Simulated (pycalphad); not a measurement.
Source of the numbers: pycalphad with the COST 507 light-alloy database (1999); pressure 1 atm. These are 1990s assessments: newer ones move some temperatures and phases. Phase fractions are per mole of atoms.

Give the equilibrium state of Mg-23.7Li (wt.%) at 750 K.

BCC_A2, fraction 0.851, with 22.6 Li wt.%; LIQUID, fraction 0.149, with 30.5 Li wt.%.

BCC_A2 is bcc.
